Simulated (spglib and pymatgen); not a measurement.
CaTiO$_{3}$ in Cmcm

Space group Cmcm (No. 63); a = 7.613 Å, b = 7.693 Å, c = 7.685 Å, α = β = γ = 90.00°

| atom | site | symmetry | x | y | z |
|---|---|---|---|---|---|
| Ca | 4c | m2m | 0.0000 | 0.4856 | 0.2500 |
| Ca | 4c | m2m | 0.0000 | 0.0109 | 0.7500 |
| Ti | 8d | -1 | 0.2500 | 0.2500 | 0.0000 |
| O | 8g | ..m | 0.2049 | 0.2552 | 0.2500 |
| O | 8f | m.. | 0.0000 | 0.7088 | 0.0440 |
| O | 8e | 2.. | 0.2057 | 0.0000 | 0.0000 |

Problem. Generate every atomic position in the conventional cell.

Solution. 40 atoms, in fractional coordinates:

| atom | x | y | z |
|---|---|---|---|
| Ca | 0.0000 | 0.4856 | 0.2500 |
| Ca | 0.0000 | 0.5144 | 0.7500 |
| Ca | 0.5000 | 0.0144 | 0.7500 |
| Ca | 0.5000 | 0.9856 | 0.2500 |
| Ca | 0.0000 | 0.0109 | 0.7500 |
| Ca | 0.0000 | 0.9891 | 0.2500 |
| Ca | 0.5000 | 0.4891 | 0.2500 |
| Ca | 0.5000 | 0.5109 | 0.7500 |
| Ti | 0.2500 | 0.2500 | 0.0000 |
| Ti | 0.2500 | 0.2500 | 0.5000 |
| Ti | 0.2500 | 0.7500 | 0.0000 |
| Ti | 0.2500 | 0.7500 | 0.5000 |
| Ti | 0.7500 | 0.2500 | 0.0000 |
| Ti | 0.7500 | 0.2500 | 0.5000 |
| Ti | 0.7500 | 0.7500 | 0.0000 |
| Ti | 0.7500 | 0.7500 | 0.5000 |
| O | 0.2049 | 0.2552 | 0.2500 |
| O | 0.2049 | 0.7448 | 0.7500 |
| O | 0.2951 | 0.2448 | 0.7500 |
| O | 0.2951 | 0.7552 | 0.2500 |
| O | 0.7049 | 0.2448 | 0.7500 |
| O | 0.7049 | 0.7552 | 0.2500 |
| O | 0.7951 | 0.2552 | 0.2500 |
| O | 0.7951 | 0.7448 | 0.7500 |
| O | 0.0000 | 0.2912 | 0.5440 |
| O | 0.0000 | 0.2912 | 0.9560 |
| O | 0.0000 | 0.7088 | 0.0440 |
| O | 0.0000 | 0.7088 | 0.4560 |
| O | 0.5000 | 0.2088 | 0.0440 |
| O | 0.5000 | 0.2088 | 0.4560 |
| O | 0.5000 | 0.7912 | 0.5440 |
| O | 0.5000 | 0.7912 | 0.9560 |
| O | 0.2057 | 0.0000 | 0.0000 |
| O | 0.2057 | 0.0000 | 0.5000 |
| O | 0.2943 | 0.5000 | 0.0000 |
| O | 0.2943 | 0.5000 | 0.5000 |
| O | 0.7057 | 0.5000 | 0.0000 |
| O | 0.7057 | 0.5000 | 0.5000 |
| O | 0.7943 | 0.0000 | 0.0000 |
| O | 0.7943 | 0.0000 | 0.5000 |

The structure is the DFT-relaxed one (GGA, GGA+U or r2SCAN) of Materials Project entry mp-1205364. Analysis: spglib and pymatgen, 0.01 Å.
